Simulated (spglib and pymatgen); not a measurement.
```cif
data_Al8Fe8Tm8
_chemical_formula_sum 'Tm8 Al8 Fe8'
_space_group_name_H-M_alt 'Amm2'
_space_group_IT_number 38
_space_group_name_Hall 'A 2 -2'
_cell_length_a 8.50855
_cell_length_b 5.32762
_cell_length_c 9.26718
_cell_angle_alpha 90.000
_cell_angle_beta 90.000
_cell_angle_gamma 90.000
loop_
_space_group_symop_operation_xyz
  'x, y, z'
  '-x, -y, z'
  '-x, y, z'
  'x, -y, z'
  'x, y+1/2, z+1/2'
  '-x, -y+1/2, z+1/2'
  '-x, y+1/2, z+1/2'
  'x, -y+1/2, z+1/2'
loop_
_atom_site_label
_atom_site_type_symbol
_atom_site_symmetry_multiplicity
_atom_site_Wyckoff_symbol
_atom_site_fract_x
_atom_site_fract_y
_atom_site_fract_z
_atom_site_occupancy
Tm1 Tm 4 c 0.18488 0.00000 0.66671 1
Tm2 Tm 4 c 0.30191 0.00000 0.33647 1
Al1 Al 2 a 0.00000 0.00000 0.16467 1
Al2 Al 4 e 0.50000 0.24539 0.08210 1
Al3 Al 2 b 0.50000 0.50000 0.33550 1
Fe1 Fe 4 c 0.23943 0.00000 0.99423 1
Fe2 Fe 4 d 0.00000 0.25142 0.42040 1
```

Task: Decompose the zone-centre vibrations into irreducible representations and say which are IR or Raman active.

Result: Point group mm2, 12 atoms in the primitive cell, 36 modes. Γ = 12A1 + 5A2 + 10B1 + 9B2. Acoustic: A1 + B1 + B2. IR active: 11A1 + 9B1 + 8B2. Raman active: 11A1 + 5A2 + 9B1 + 8B2. Silent: none. (Labels as in phonopy's character tables, standard setting.)

Structure: Materials Project mp-1216664, relaxed with DFT. Analysis: spglib and pymatgen, 0.01 Å.
